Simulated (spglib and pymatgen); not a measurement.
```cif
data_Sb2Sm2Te2
_chemical_formula_sum 'Sm2 Sb2 Te2'
_space_group_name_H-M_alt 'P4/nmm :1'
_space_group_IT_number 129
_space_group_name_Hall 'P 4ab 2ab -1ab'
_cell_length_a 4.31001
_cell_length_b 4.31001
_cell_length_c 9.49618
_cell_angle_alpha 90.000
_cell_angle_beta 90.000
_cell_angle_gamma 90.000
loop_
_space_group_symop_operation_xyz
  'x, y, z'
  '-y+1/2, x+1/2, z'
  '-x, -y, z'
  'y+1/2, -x+1/2, z'
  'x+1/2, -y+1/2, -z'
  '-y, -x, -z'
  '-x+1/2, y+1/2, -z'
  'y, x, -z'
  '-x+1/2, -y+1/2, -z'
  'y, -x, -z'
  'x+1/2, y+1/2, -z'
  '-y, x, -z'
  '-x, y, z'
  'y+1/2, x+1/2, z'
  'x, -y, z'
  '-y+1/2, -x+1/2, z'
loop_
_atom_site_label
_atom_site_type_symbol
_atom_site_symmetry_multiplicity
_atom_site_Wyckoff_symbol
_atom_site_fract_x
_atom_site_fract_y
_atom_site_fract_z
_atom_site_occupancy
Sm1 Sm 2 c 0.50000 0.00000 0.27476 1
Sb1 Sb 2 a 0.00000 0.00000 0.00000 1
Te1 Te 2 c 0.00000 0.50000 0.37537 1
```

Do the factor-group analysis of the Γ-point phonons.

Point group 4/mmm, 6 atoms in the primitive cell, 18 modes. Γ = 2A1g + B1g + 3Eg + 3A2u + 3Eu. Acoustic: A2u + Eu. IR active: 2A2u + 2Eu. Raman active: 2A1g + B1g + 3Eg. Silent: none. (Labels as in phonopy's character tables, standard setting.)

Structure: Materials Project mp-1019138, relaxed with DFT. Analysis: spglib and pymatgen, 0.01 Å.
